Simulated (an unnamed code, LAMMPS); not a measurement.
**A faulty run on ionic liquid triethylsulfonium dicyanamide on Al(110) at 400 K (156 atoms)**

Program: the unnamed code. The cell: 48 Al, 32 C, 4 S, 60 H and 12 N.

Contents of input.yaml:

```yaml
crystal:
  lattice:
    - [12.15, 0.0, 0.0]
    - [0.0, 11.45513, 0.0]
    - [0.0, 0.0, 15.24567]
  atoms:
    - { symbol: Al, position: [0.16667, 0.125, 0.0] }
    - { symbol: Al, position: [0.5, 0.125, 0.0] }
    - { symbol: Al, position: [0.83333, 0.125, 0.0] }
    - { symbol: Al, position: [0.16667, 0.375, 0.0] }
    - { symbol: Al, position: [0.5, 0.375, 0.0] }
    - { symbol: Al, position: [0.83333, 0.375, 0.0] }
    - { symbol: Al, position: [0.16667, 0.625, 0.0] }
    - { symbol: Al, position: [0.5, 0.625, 0.0] }
    - { symbol: Al, position: [0.83333, 0.625, 0.0] }
    - { symbol: Al, position: [0.16667, 0.875, 0.0] }
    - { symbol: Al, position: [0.5, 0.875, 0.0] }
    - { symbol: Al, position: [0.83333, 0.875, 0.0] }
    - { symbol: Al, position: [0.0, 0.0, 0.09392] }
    - { symbol: Al, position: [0.33333, 0.0, 0.09392] }
    - { symbol: Al, position: [0.66667, 0.0, 0.09392] }
    - { symbol: Al, position: [0.0, 0.25, 0.09392] }
    - { symbol: Al, position: [0.33333, 0.25, 0.09392] }
    - { symbol: Al, position: [0.66667, 0.25, 0.09392] }
    [... 132 atom lines left out ...]
    - { symbol: "N", position: [0.75218, 0.13146, 0.42726] }
    - { symbol: "N", position: [0.07647, 0.81472, 0.47222] }
    - { symbol: C, position: [0.13092, 0.73661, 0.44807] }
    - { symbol: "N", position: [0.18341, 0.62793, 0.42541] }
    - { symbol: C, position: [0.24817, 0.57757, 0.49933] }
    - { symbol: "N", position: [0.3046, 0.53749, 0.55529] }
kpoints:
  mp_grid: { grid: [1, 1, 1] }
hamiltonian:
  xc: pbe
  dispersio: d4
scf:
  occupations: { method: gaussian, width: 0.025 }
  max_iter: 75
output:
  forces: true
```

Run with:

```console
> dft run input.yaml --threads 8 --pin off --max-ram 15872MiB --backend cpu --events-out ev --progress --plain --runs-dir out
```

The log of the run:

```text
Error: YAML parse error: error: line 167 column 3: unknown field `dispersio`, expected one of xc, dispersion, noncollinear_xc, pseudopotentials, hubbard, deformation_potential_offset, integrals
   --> <input>:167:3
    |
165 | hamiltonian:
166 |   xc: pbe
167 |   dispersio: d4
    |   ^ unknown field `dispersio`, expected one of xc, dispersion, noncollinear_xc, pseudopotentials, hubbard, deformation_potential_offset, integrals
168 | scf:
169 |   occupations: { method: gaussian, width: 0.025 }
    |
```

Wall time 0.02 s (8 threads of Intel Xeon 6975P-C (Granite Rapids), shared host); peak memory 0.025 GiB.

**Question.** What is wrong with this input, and how is it mended?

A misspelt key: hamiltonian.dispersio = "d4" and hamiltonian.dispersion removed.

The fix is to spell the key as the program knows it.

The program refused it before any cycle.

[Logs are printed without paths, hosts, clocks, repeated set-up lines and the standing remarks that a program may print on its own settings, such as how far it seeks lower states.]

[Hosts, paths, dates, database ids (printed as entryN), source tags and the programs' standing remarks are cut or masked in the printed files.]
